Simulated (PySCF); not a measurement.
Gas-phase reaction: TiCl₄.H₂O + 2 ClO + H₂O → TiCl₃OH + 3 HOCl

Computed with PySCF and rigid-rotor harmonic-oscillator thermochemistry at 1 bar. † marks an energy on the PBE0/def2-TZVP geometry and frequencies; other levels use their own. 6-31G* has spherical d functions here. Open shells (unrestricted): ClO (multiplicity 2, electronic degeneracy 4); the rest are closed-shell singlets. Spin-orbit splitting is ignored; it lowers the true energy and changes the entropy of ClO. B3LYP is the form with VWN-RPA correlation. Adducts (TiCl₄.H₂O) have no counterpoise correction, and HF, PBE, BLYP, B3LYP and PBE0 lack dispersion. TiCl₄.H₂O, TiCl₃OH: computed as isolated molecules; such fragments, hydroxides, amides, oligomers or adducts are transient or little studied in the gas. The harmonic model lacks anharmonicity and excited electronic states, which grow with temperature; levels with a mode under 35 cm⁻¹ are left out. Soft modes under 120 cm⁻¹ make the harmonic entropy rough for TiCl₄.H₂O, TiCl₃OH.

```json
[
 {"level": "B3LYP/6-31G*", "ΔE electronic, kJ": "-66", "ΔH°(298 K), kJ": "-68", "ΔS°(298 K), J/K": "21", "ΔG°(600 K), kJ": "-79"},
 {"level": "PBE/def2-SVP", "ΔE electronic, kJ": "-58", "ΔH°(298 K), kJ": "-61", "ΔS°(298 K), J/K": "25", "ΔG°(600 K), kJ": "-75"},
 {"level": "PBE/def2-TZVP†", "ΔE electronic, kJ": "-50", "ΔH°(298 K), kJ": "-51", "ΔS°(298 K), J/K": "26", "ΔG°(600 K), kJ": "-65"},
 {"level": "PBE0/def2-QZVP†", "ΔE electronic, kJ": "-45", "ΔH°(298 K), kJ": "-47", "ΔS°(298 K), J/K": "26", "ΔG°(600 K), kJ": "-60"},
 {"level": "PBE0/def2-TZVP", "ΔE electronic, kJ": "-47", "ΔH°(298 K), kJ": "-48", "ΔS°(298 K), J/K": "26", "ΔG°(600 K), kJ": "-62"},
 {"level": "LDA/def2-TZVP†", "ΔE electronic, kJ": "-80", "ΔH°(298 K), kJ": "-81", "ΔS°(298 K), J/K": "26", "ΔG°(600 K), kJ": "-95"},
 {"level": "ωB97M-V/def2-TZVP†", "ΔE electronic, kJ": "-63", "ΔH°(298 K), kJ": "-65", "ΔS°(298 K), J/K": "26", "ΔG°(600 K), kJ": "-78"},
 {"level": "ωB97X-V/def2-TZVP†", "ΔE electronic, kJ": "-60", "ΔH°(298 K), kJ": "-61", "ΔS°(298 K), J/K": "26", "ΔG°(600 K), kJ": "-75"}
]
```
ΔH° is lowest at LDA/def2-TZVP† and highest at PBE0/def2-QZVP†. No reference value is set beside these.
